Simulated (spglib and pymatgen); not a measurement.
Space group Fm-3m (No. 225); a = 11.502 Å, b = 11.502 Å, c = 11.502 Å, α = 90.00°, β = 90.00°, γ = 90.00°

```tsv
atom	site	symmetry	x	y	z
Hf	24e	4m.m	0.0000	0.0000	0.3024
Fe	32f	.3m	0.1150	0.1150	0.1150
Fe	32f	.3m	0.3251	0.3251	0.3251
Si	24d	m.mm	0.0000	0.2500	0.2500
Si	4a	m-3m	0.0000	0.0000	0.0000
```

### Question
What layers does a cut along (001) meet, and what is the surface unit cell?

### Answer
Surface mesh 8.133 Å × 8.133 Å, angle 90.0°, area 66.15 Å². The stacking repeats (up to a lateral shift) every 5.751 Å. Layers (atoms within 0.1 Å grouped), per mesh:

```
layer  height (Å)    atoms  gap to next (Å)
-----  ----------  -------  ---------------
1            0.00  Hf4 Si3             1.32
2            1.32      Fe4             0.69
3            2.01      Fe4             0.26
4            2.27       Hf             0.60
5            2.88      Si4             0.60
6            3.48       Hf             0.26
7            3.74      Fe4             0.69
8            4.43      Fe4             1.32
```

Coordinates from mp-640158 of the Materials Project (computed, not measured). Worked out with spglib and pymatgen to 0.01 Å.
